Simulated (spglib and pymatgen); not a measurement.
## Rb₂TaF₇: one structure

```
Rb2TaF7
1.0
    5.82374     0.00000     0.00000
    0.00000     5.88897     0.00000
    0.00000     0.00000    10.46524
Rb Ta F
4 2 14
Direct
  0.00000   0.50000   0.36239
  0.50000   0.00000   0.63761
  0.00000   0.00000   0.99440
  0.50000   0.50000   0.00560
  0.00000   0.50000   0.75614
  0.50000   0.00000   0.24386
  0.75596   0.28399   0.79817
  0.24404   0.71601   0.79817
  0.25596   0.21601   0.20183
  0.74404   0.78399   0.20183
  0.74404   0.21601   0.20183
  0.25596   0.78399   0.20183
  0.24404   0.28399   0.79817
  0.75596   0.71601   0.79817
  0.00000   0.50000   0.94921
  0.50000   0.00000   0.05079
  0.00000   0.29690   0.60753
  0.00000   0.70310   0.60753
  0.50000   0.20310   0.39247
  0.50000   0.79690   0.39247
```

**Question.** Reduce this cell to its standard setting and name the space group.

**Answer.** Orthorhombic, point group mmm, Pearson symbol oP20; the primitive cell holds 20 atoms. Sites, in one of the equivalent choices of origin:

Space group Pmmn, origin choice 1 (No. 59); a = 5.824 Å, b = 5.889 Å, c = 10.465 Å, α = 90.00°, β = 90.00°, γ = 90.00°

```csv
atom,site,symmetry,x,y,z
Rb,2b,mm2,0.0000,0.5000,0.3624
Rb,2a,mm2,0.0000,0.0000,0.9944
Ta,2b,mm2,0.5000,0.0000,0.2439
F,8g,1,0.2560,0.2160,0.2018
F,2b,mm2,0.5000,0.0000,0.0508
F,4e,m..,0.0000,0.2969,0.6075
```

The structure is the DFT-relaxed one (GGA, GGA+U or r2SCAN) of Materials Project entry mp-1219778. Analysis: spglib and pymatgen, 0.01 Å.
